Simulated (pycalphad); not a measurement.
All values are pycalphad results on the COST 507 light-alloy database (1999) (1 atm), not direct measurements. The database dates from 1999; later assessments differ in places, in temperatures and in the compounds included.

## Sn-4.73Al (at.%): equilibrium cooling sequence

```
T (°C)  phases above    phases below
------  ------------  --------------
305.2         liquid    fcc + liquid
229.2   fcc + liquid  bct (Sn) + fcc
```

Changes were sought between steps of 10 K, so a narrower field can be missed.
